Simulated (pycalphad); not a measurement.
## Effect of Mg content in Cu-Mg

All values are pycalphad results on the COST 507 light-alloy database (1999) (1 atm), not direct measurements. These are 1990s assessments: newer ones move some temperatures and phases. Amounts are mole fractions of atoms. Kinetics are ignored, which matters at the lower temperatures.

```csv
alloy,liquidus (°C),first solid,solidus (°C),phases at 277 °C
Cu-6.45Mg (at.%),998,fcc,739,"fcc 0.85, LAVES_C15 0.15"
Cu-8.6Mg (at.%),962,fcc,725,"fcc 0.78, LAVES_C15 0.22"
Cu-12.9Mg (at.%),884,fcc,725,"fcc 0.65, LAVES_C15 0.35"
Cu-34.4Mg (at.%),(withheld),(withheld),(withheld),(withheld)
```

Task: Some entries are withheld; supply them.

Result: 
- Cu-34.4Mg (at.%), liquidus (°C): 800
- Cu-34.4Mg (at.%), first solid: LAVES_C15
- Cu-34.4Mg (at.%), solidus (°C): 708
- Cu-34.4Mg (at.%), phases at 277 °C: LAVES_C15 0.98, CUMG2 0.02

Database names, with the compositions (at.%) that they take in these runs: LAVES_C15: Cu 66-69 Mg 31-34; CUMG2: Mg 67 Cu 33.
